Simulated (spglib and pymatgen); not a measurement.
## Ce2(CuNi)5 in Pmmm

Space group Pmmm (No. 47); a = 3.9438 Å, b = 5.0265 Å, c = 8.6534 Å, α = 90.00°, β = 90.00°, γ = 90.00°

```json
[
 {"atom": "Ce", "site": "1e", "symmetry": "mmm", "x": "0.0000", "y": "0.5000", "z": "0.0000"},
 {"atom": "Ce", "site": "1c", "symmetry": "mmm", "x": "0.0000", "y": "0.0000", "z": "0.5000"},
 {"atom": "Cu", "site": "2r", "symmetry": "mm2", "x": "0.0000", "y": "0.5000", "z": "0.3330"},
 {"atom": "Cu", "site": "2q", "symmetry": "mm2", "x": "0.0000", "y": "0.0000", "z": "0.1678"},
 {"atom": "Cu", "site": "1b", "symmetry": "mmm", "x": "0.5000", "y": "0.0000", "z": "0.0000"},
 {"atom": "Ni", "site": "1h", "symmetry": "mmm", "x": "0.5000", "y": "0.5000", "z": "0.5000"},
 {"atom": "Ni", "site": "4v", "symmetry": "m..", "x": "0.5000", "y": "0.2513", "z": "0.2506"}
]
```

Question: Generate every atomic position in the conventional cell.

Answer: 12 atoms, in fractional coordinates:

```json
[
 {"atom": "Ce", "x": "0.0000", "y": "0.5000", "z": "0.0000"},
 {"atom": "Ce", "x": "0.0000", "y": "0.0000", "z": "0.5000"},
 {"atom": "Cu", "x": "0.0000", "y": "0.5000", "z": "0.3330"},
 {"atom": "Cu", "x": "0.0000", "y": "0.5000", "z": "0.6670"},
 {"atom": "Cu", "x": "0.0000", "y": "0.0000", "z": "0.1678"},
 {"atom": "Cu", "x": "0.0000", "y": "0.0000", "z": "0.8322"},
 {"atom": "Cu", "x": "0.5000", "y": "0.0000", "z": "0.0000"},
 {"atom": "Ni", "x": "0.5000", "y": "0.5000", "z": "0.5000"},
 {"atom": "Ni", "x": "0.5000", "y": "0.2513", "z": "0.2506"},
 {"atom": "Ni", "x": "0.5000", "y": "0.2513", "z": "0.7494"},
 {"atom": "Ni", "x": "0.5000", "y": "0.7487", "z": "0.2506"},
 {"atom": "Ni", "x": "0.5000", "y": "0.7487", "z": "0.7494"}
]
```

Coordinates from mp-1226995 of the Materials Project (computed, not measured). Worked out with spglib and pymatgen to 0.01 Å.
